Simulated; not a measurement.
Pair distribution function (total) of Al (fcc), cell Al108, begun in the crystal structure [in the run: it stayed crystalline; mean temperature 297 K (target 300 K); density 2.66 g/cm³; one k-point, which a denser mesh shifts by 0.1 GPa in pressure and 0.03 eV/Å in forces], from MD at 297 K. Level of theory: PBE (plane waves, PAW). Volume per atom 16.84 Å³, mean pressure 0.0 GPa.

(r (Å), g(r)): (1.86, 0.00); (1.90, 0.00); (1.94, 0.00); (1.98, 0.00); (2.02, 0.00); (2.06, 0.00); (2.10, 0.00); (2.14, 0.00); (2.18, 0.00); (2.22, 0.00); (2.26, 0.00); (2.30, 0.00); (2.34, 0.00); (2.38, 0.00); (2.42, 0.00); (2.46, 0.00); (2.50, 0.01); (2.54, 0.03); (2.58, 0.12); (2.62, 0.40); (2.66, 0.99); (2.70, 2.16); (2.74, 3.72); (2.78, 5.38); (2.82, 6.44); (2.86, 6.90); (2.90, 6.49); (2.94, 5.41); (2.98, 4.09); (3.02, 2.75); (3.06, 1.74); (3.10, 0.96); (3.14, 0.53); (3.18, 0.25); (3.22, 0.13); (3.26, 0.06); (3.30, 0.02); (3.34, 0.01); (3.38, 0.00); (3.42, 0.00); (3.46, 0.00); (3.50, 0.00); (3.54, 0.00); (3.58, 0.00); (3.62, 0.00); (3.66, 0.01); (3.70, 0.02); (3.74, 0.06); (3.78, 0.12); (3.82, 0.24); (3.86, 0.43); (3.90, 0.67); (3.94, 0.93); (3.98, 1.17); (4.02, 1.43); (4.06, 1.53); (4.10, 1.45); (4.14, 1.28); (4.18, 1.04); (4.22, 0.73); (4.26, 0.46); (4.30, 0.29); (4.34, 0.16); (4.38, 0.08); (4.42, 0.03); (4.46, 0.01); (4.50, 0.01); (4.54, 0.01); (4.58, 0.04); (4.62, 0.09); (4.66, 0.21); (4.70, 0.42); (4.74, 0.74); (4.78, 1.29); (4.82, 1.96); (4.86, 2.64); (4.90, 3.26); (4.94, 3.74); (4.98, 3.83); (5.02, 3.66); (5.06, 3.18); (5.10, 2.52); (5.14, 1.85); (5.18, 1.27); (5.22, 0.80); (5.26, 0.45); (5.30, 0.24); (5.34, 0.13); (5.38, 0.07); (5.42, 0.07)

**Question.** From the above, determine where the first shell ends and the number of neighbours in it.

**Answer.** g is nil from 3.4 to 3.6 Å, so any cut there serves; 12.0 neighbours in the shell, from n = 4πρ∫r²g(r)dr.
